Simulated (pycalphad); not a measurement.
**Phase fractions of Al-0.0706Mg-3.553Cu (wt.%)**

Computed with pycalphad from the COST 507 light-alloy database (1999), at 1 atm. The data set is of 1999 and partly superseded. Amounts are mole fractions of atoms. Kinetics are ignored, which matters at the lower temperatures.

| T (K) | liquid | fcc | ALCU_THETA | SPHASE |
|---|---|---|---|---|
| 940 | 1.000 | - | - | - |
| 900 | 0.203 | 0.797 | - | - |
| 860 | 0.020 | 0.980 | - | - |
| 820 | - | 1.000 | - | - |
| 780 | - | 1.000 | - | - |
| 740 | - | 0.990 | 0.010 | - |
| 700 | - | 0.978 | 0.022 | - |
| 660 | - | 0.970 | 0.030 | - |
| 620 | - | 0.964 | 0.036 | - |
| 580 | - | 0.960 | 0.040 | - |
| 540 | - | 0.957 | 0.043 | - |
| 500 | - | [?] | [?] | - |
| 460 | - | 0.955 | 0.045 | - |
| 420 | - | 0.954 | [?] | - |
| 380 | - | 0.954 | 0.045 | 0.002 |

### Question
Fill in the missing entries.

### Answer

- 500, fcc: 0.956
- 500, ALCU_THETA: 0.044
- 420, ALCU_THETA: 0.046

Database names, with the compositions (at.%) that they take in these runs: ALCU_THETA: Al 67 Cu 32; SPHASE: Al 50 Mg 25 Cu 25.
